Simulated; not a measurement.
# Worked example: self-consistent single point of FeH₄Cl₂O₂ (P1, 9 atoms in the cell) in the unnamed code

Method of the run: PBEsol, default PAW files made with PBE (plane waves; the unnamed code).

Input as run:

Input for the unnamed code:
```yaml
crystal:
  lattice:
    - [3.78089000, -4.28472500, 0.00000000]
    - [3.78089000, 4.28472500, 0.00000000]
    - [-0.73535400, 0.00000000, 3.64773700]
  atoms:
    - { symbol: Fe, position: [0.00276600, 0.00096000, 0.00214500], spin: 4.0 }
    - { symbol: H, position: [0.59832500, 0.22459200, 0.83854200] }
    - { symbol: H, position: [0.39592900, 0.77847100, 0.15853400] }
    - { symbol: H, position: [0.77479700, 0.39918500, 0.15326900] }
    - { symbol: H, position: [0.22481500, 0.59853200, 0.84794000] }
    - { symbol: Cl, position: [0.23509900, 0.23636400, 0.57859100] }
    - { symbol: Cl, position: [0.76563100, 0.76222300, 0.41975300] }
    - { symbol: O, position: [0.24302300, 0.75460300, -0.00356900] }
    - { symbol: O, position: [0.75961500, 0.24507100, 0.00479400] }
basis:
  ecutwfc: 420.0
kpoints:
  mp_grid:
    grid: [4, 4, 6]
hamiltonian:
  xc: pbesol
  pseudopotentials:
    kind: paw
magnetization:
  spin_polarized: true
scf:
  occupations:
    method: fermi_dirac
    width: 0.01
output:
  forces: true
  eigenvalues: true
  stress: true
```

Output (repeated stretches shortened):

```
WARN dft: RAYON_NUM_THREADS=1 ignored (pool sized by the plan → 1); use --threads N
Pseudopotentials: kind: paw
Pseudopotential: Fe, paw, valence charge 16
Pseudopotential: H, paw, valence charge 1
Pseudopotential: Cl, paw, valence charge 7
Pseudopotential: O, paw, valence charge 6
Crystal: 9 atoms, lattice volume = 118.187 Å³
Basis set: ecut = 420 eV, 2327 PW (Γ), exchange–correlation on 80×80×50 points (8 copies of the dense FFT grid, shifted against one another)
Bands: 34, of which v1, the nominal top of the filled ones, is band 23 counted from 1 (22 counted from 0)
Symmetry: 1 space group operations
Space group: P1 (ITA 1), of the structure as read, at distance tolerance 4.9e-5 Å
Magnetic group: BNS 1.1 (UNI 1), of the structure as read, at distance tolerance 4.9e-5 Å
k-points: 52 of 96 (time reversal used)
PAW frozen core: Fe, regenerated for the run's functional, and the local potential with it
PAW frozen core: Cl, regenerated for the run's functional, and the local potential with it
PAW frozen core: O, regenerated for the run's functional, and the local potential with it
Initial density: superposition of atomic densities (chi_scale 0.1, normalization cell, long waves kept (reshape's long-wave potential 0.16 eV rms))
Starting moments: Σ|m| = 4 μB on 1 of 9 sites
Initial wavefunctions: pseudopotential atomic-orbital guess
Eigensolver: davidson
Functional: x = pbesol(κ = 0.804, μ = 0.12345679012345678), c = pbesol(β = 0.046)
SCF iter   1: F=—  HF=-7762.356548 eV  |F-HF|=—  |Δ(HF+E_count)|=         —  Δρ=1.81e-1 (↑5.56e-2 ↓1.81e-1)  dr2=7.63e1  dr2_m=5.24e0  M=2.000 μB ∫|m|=2.211 μB  β_m=0.30  ethr=3.10e-3  ⟨swp⟩=6.3  Hψ=16224  notcnv=0
Mixer restart at iter 1: flushing history
all-band conjugate gradients solve this SCF's bands
preconditioner: auto → Resta (q_TF=auto, 2.331 Å⁻¹)
spin=Collinear: Resta preconditioning applied to the charge; magnetization (m = ρ↑ − ρ↓) channel mixes plain (no charge-response kernel on spin).
SCF iter   2: F=—  HF=-7758.695266 eV  |F-HF|=—  |Δ(HF+E_count)|=         —  Δρ=3.78e-2 (↑2.50e-2 ↓3.78e-2)  dr2=2.40e0  dr2_m=3.18e-1  M=4.000 μB ∫|m|=4.004 μB  β_m=0.30  ethr=3.10e-3  ⟨swp⟩=4.0  Hψ=8913  notcnv=0  defer=545
Mixer restart at iter 2: flushing history
   [... lines left out ...]
SCF iter  28: F=-7757.840171 eV  HF=-7757.840171 eV  |F-HF|=3.76e-7  |Δ(HF+E_count)|=   1.19e-5  Δρ=4.99e-5 (↑1.89e-5 ↓4.99e-5)  dr2=2.04e-6  dr2_m=5.02e-7  M=4.000 μB ∫|m|=4.025 μB  β_m=0.97  ethr=3.61e-8  ⟨swp⟩=2.1  Hψ=5995  notcnv=0  defer=552
SCF iter  29: F=-7757.840171 eV  HF=-7757.840170 eV  |F-HF|=1.24e-6  |Δ(HF+E_count)|=   1.87e-6  Δρ=6.54e-5 (↑2.59e-6 ↓6.54e-5)  dr2=1.14e-6  dr2_m=1.19e-6  M=4.000 μB ∫|m|=4.025 μB  β_m=0.99  ethr=4.44e-9  ⟨swp⟩=2.6  Hψ=6504  notcnv=0  defer=552
SCF iter  30: F=-7757.840173 eV  HF=-7757.840172 eV  |F-HF|=4.08e-8  |Δ(HF+E_count)|=   2.93e-6  Δρ=1.41e-5 (↑2.58e-6 ↓1.41e-5)  dr2=8.46e-8  dr2_m=5.28e-8  M=4.000 μB ∫|m|=4.025 μB  β_m=0.99  ethr=2.47e-9  ⟨swp⟩=2.5  Hψ=6421  notcnv=0  defer=552
SCF iter  31: F=-7757.840173 eV  HF=-7757.840173 eV  |F-HF|=4.10e-9  |Δ(HF+E_count)|=   1.84e-7  Δρ=1.07e-5 (↑9.22e-7 ↓1.07e-5)  dr2=3.51e-8  dr2_m=3.09e-8  M=4.000 μB ∫|m|=4.025 μB  ethr=1.84e-10  ⟨swp⟩=10.5  Hψ=21838  notcnv=0
SCF 1 converged in 31 iterations: F = -7757.840173 eV  dr2 = 3.51e-8
SCF converged after 31 iterations
Magnetization: 4.0000 μB (25.0000 up, 21.0000 down)
Absolute magnetization: 4.0250 μB (∫|ρ↑−ρ↓|, with the PAW one-centre terms)
Spin contamination: 0.0099 ħ² per cell (⟨S²⟩ above its minimum at these occupations)
Per-site moments (μB) at R_I (Å): [(3.3346630134893616, 0.8601436213738569), (0.0014208987697411726, 0.4228894475269555), (0.0010945271262699436, 0.40351547630875184), (0.0012511394761878505, 0.39770562634403295), (0.0012795502876880676, [...]
Free energy (F): -7757.840173 eV
Harris-Foulkes:  -7757.840173 eV  (|F-HF|=4.10e-9)
Internal energy: -7757.839922 eV  (E = F + TS)
E sigma→0 (E₀):  -7757.840047 eV
Entropy (-TS):   -0.000250 eV (-0.028 meV/atom)
Fermi energy:    3.878435 eV
--- Per-component energies (eV) ---
  E_band       = -618.017079
  E_kinetic    = 1061.428943
  E_local      = -5571.302880  (includes V_loc(G=0)·N_el)
  E_nonlocal   = 395.155569
  E_hartree    = 2243.898819
  E_xc         = -501.282668
  E_vxc        = -615.337055  (∫ρ·V_xc dr)
  E_paw        = -2932.530450  (= ΣΔE_a)
  E_vpaw       = -375.759610  (= ΣTr[D̂ρ^β])
  E_aug_tail   = 0.001480  (compensation charges beyond the density's cutoff)
  E_ewald      = -2453.615377
  E_core_change = 0.406642  (= ΣΔE_core)
  E_smearing   = -0.000250  (= −TS)
  E_closure    = -0.000000  (closes the sum)
  Σ components = -7757.840173   (vs F -7757.840173, Δ=0.00e0)
--- Forces (eV/Å), atoms counted from 1 ---
  atom   1  Fe    -0.11061868     0.05335010    -0.06131551
  atom   2  H      0.63298944    -0.79819989     0.68711696
  atom   3  H      0.25103490    -0.29713038     0.25432516
  atom   4  H      0.71937938     0.59926536     0.71795595
  atom   5  H     -0.44500952    -0.40978962    -0.43770938
  atom   6  Cl    -0.30553515    -0.08336354     0.03874221
  atom   7  Cl     0.40682200     0.05075523     0.04331992
  atom   8  O      0.25398416     1.10925751     0.22600171
   [... lines left out ...]
--- Stress (GPa, compression-positive) ---
       -2.155945       1.368883       0.461376
        1.368985      -3.208252       1.283438
        0.461393       1.283497      -3.137693
  P = ⅓ Tr σ = -2.8340 GPa (-28.340 kbar)
  The stress holds the Pulay correction. Without it, at fixed plane waves, as pw.x and ABINIT print it: P = -3.1727 GPa
--- Band table (eV; the first three rows and the last of 104) ---
  k-point 0 ↑: bands = ["-85.6796", "-52.6689", "-51.5732", "-51.3214", "-18.0818", "-17.8310", "-12.0002", "-11.7153", "-6.1362", "-5.6708", "-4.3732", "-3.5036", "-1.6686", "-1.1413", "-0.9618", "-0.2141", "0.0796", "0.3773", "0.5639", "0.6543", [...]
  k-point 1 ↑: bands = ["-85.6795", "-52.6689", "-51.5736", "-51.3214", "-18.0700", "-17.8213", "-11.9648", "-11.6827", "-6.1136", "-5.6670", "-4.2929", "-3.4471", "-1.5701", "-1.2207", "-1.0576", "-0.5330", "-0.1272", "0.0202", "0.4049", "0.5673", [...]
  k-point 2 ↑: bands = ["-85.6795", "-52.6690", "-51.5743", "-51.3213", "-18.0464", "-17.8016", "-11.8895", "-11.6191", "-6.0686", "-5.6461", "-4.1358", "-3.3240", "-1.5870", "-1.3610", "-1.1920", "-1.0849", "-0.3580", "-0.1892", "-0.0898", [...]
  k-point 51 ↓: bands = ["-81.6120", "-48.1617", "-47.7796", "-47.6851", "-17.9516", "-17.7209", "-11.6748", "-11.4823", "-6.1041", "-5.7707", "-3.9768", "-3.0357", "-1.5281", "-0.9740", "-0.7816", "-0.4764", "0.2061", "0.3754", "0.6036", "0.7073", [...]
```

The run converged in 31 iterations.

The starting cell comes from a database of computed structures (which also holds hypothetical and non-ambient phases and stackings), without a prior relaxation at this level. Its atoms were displaced at random from the sites of space group no. 12. With one magnetic atom in the cell only a parallel order is possible. Forces in this geometry exceed 1 eV/Å. The unnamed code's pressure includes its estimate of the finite-basis (Pulay) stress.

Cost on one core of a shared machine: roughly 70 s.
